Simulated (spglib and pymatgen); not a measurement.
An unreduced description of a crystal follows.

```yaml
crystal:
  lattice:
    - [-5.95081, 3.51332, -1.86312]
    - [3.37701, -6.62099, 4.22366]
    - [6.48630, 0.51728, 7.75332]
  atoms:
    - { symbol: Ag, position: [0.91649, 0.00130, 0.95920] }
    - { symbol: Ag, position: [0.91649, 0.00130, 0.45920] }
    - { symbol: Te, position: [0.53789, 0.71998, 0.16056] }
    - { symbol: Te, position: [0.69781, 0.28262, 0.66056] }
    - { symbol: Te, position: [0.73245, 0.71998, 0.75784] }
    - { symbol: Te, position: [0.69781, 0.28262, 0.25784] }
    - { symbol: Y, position: [0.62295, 0.20776, 0.95920] }
    - { symbol: Y, position: [0.21003, 0.79484, 0.45920] }
```

Q: What is the symmetry of this crystal? Give space group, standard cell and sites.

A: Tetragonal, point group -42m, Pearson symbol tP8; the primitive cell holds 8 atoms. Sites, in one of the equivalent choices of origin:

Space group P-42₁m (No. 113); a = b = 7.157 Å, c = 4.675 Å, α = β = γ = 90.00°

| atom | site | symmetry | x | y | z |
|---|---|---|---|---|---|
| Y | 2c | 2.mm | 0.0000 | 0.5000 | 0.2065 |
| Ag | 2a | -4.. | 0.0000 | 0.0000 | 0.0000 |
| Te | 4e | ..m | 0.2986 | 0.2014 | 0.2813 |

Coordinates from mp-12903 of the Materials Project (computed, not measured). By spglib and pymatgen, symprec 0.01 Å.
